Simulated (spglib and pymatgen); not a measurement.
An unreduced description of a crystal follows.

```cif
data_B6Ni3Tm2
_chemical_formula_sum 'B6 Ni3 Tm2'
_space_group_name_H-M_alt 'P 1'
_space_group_IT_number 1
_cell_length_a 7.67758
_cell_length_b 5.77277
_cell_length_c 8.41798
_cell_angle_alpha 52.664
_cell_angle_beta 155.790
_cell_angle_gamma 131.681
loop_
_space_group_symop_operation_xyz
  'x, y, z'
loop_
_atom_site_label
_atom_site_type_symbol
_atom_site_fract_x
_atom_site_fract_y
_atom_site_fract_z
_atom_site_occupancy
B1 B 0.71142 0.30790 0.09925 1
B2 B 0.18214 0.00692 0.09925 1
B3 B 0.48312 0.60888 0.09925 1
B4 B 0.01484 0.60888 0.09925 1
B5 B 0.71386 0.00692 0.09925 1
B6 B 0.48556 0.30790 0.09925 1
Ni1 Ni 0.37198 0.30790 0.59925 1
Ni2 Ni 0.82500 0.30790 0.59925 1
Ni3 Ni 0.09849 0.30790 0.09925 1
Tm1 Tm 0.32142 0.75376 0.59925 1
Tm2 Tm 0.87556 0.86204 0.59925 1
```

Find the space group, the conventional cell and the occupied Wyckoff positions.

Orthorhombic, point group mmm, Pearson symbol oS22; the primitive cell holds 11 atoms. Sites, in one of the equivalent choices of origin:

Space group Cmmm (No. 65); a = 7.678 Å, b = 8.623 Å, c = 3.452 Å, α = 90.00°, β = 90.00°, γ = 90.00°

| atom | site | symmetry | x | y | z |
|---|---|---|---|---|---|
| Tm | 4i | m2m | 0.0000 | 0.2771 | 0.0000 |
| Ni | 2d | mmm | 0.5000 | 0.5000 | 0.5000 |
| Ni | 4g | 2mm | 0.2265 | 0.0000 | 0.0000 |
| B | 8q | ..m | 0.2341 | 0.1505 | 0.5000 |
| B | 4h | 2mm | 0.1129 | 0.5000 | 0.5000 |

Coordinates from mp-1102968 of the Materials Project (computed, not measured). Worked out with spglib and pymatgen to 0.01 Å.
